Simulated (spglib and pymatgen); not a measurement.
Film: TbScGe, I4/mmm (No. 139), a = b = 4.2404 Å, c = 15.5681 Å, α = β = γ = 90.00°.

Substrate: Si, Fd-3m, origin choice 1 (No. 227), a = b = c = 5.4437 Å, α = β = γ = 90.00°; face (110).

Question: Find a small coincidence cell for low-index faces of TbScGe on Si (110), and its misfit.

Answer: This is not unique; one that fits is lattice matching after Zur and McGill, cells up to 250 Å², about 3 % in length and 1 % in angle, strain as put on the film; geometry alone, chemistry at the interface ignored.

```csv
film face,film meshes,substrate meshes,area (Å²),side 1 (Å),side 2 (Å),angle (°),strain 1 (%),strain 2 (%)
(001),none,–,–,–,–,–,–,–
(100),none,–,–,–,–,–,–,–
(110),5,11,230.5,11.55,20.00,86.3,-2.9,+1.8
(101),none,–,–,–,–,–,–,–
```

Si: Coordinates from mp-149 of the Materials Project (computed, not measured).

The structure is the DFT-relaxed one (GGA, GGA+U or r2SCAN) of Materials Project entry mp-4395. By spglib and pymatgen, symprec 0.01 Å.
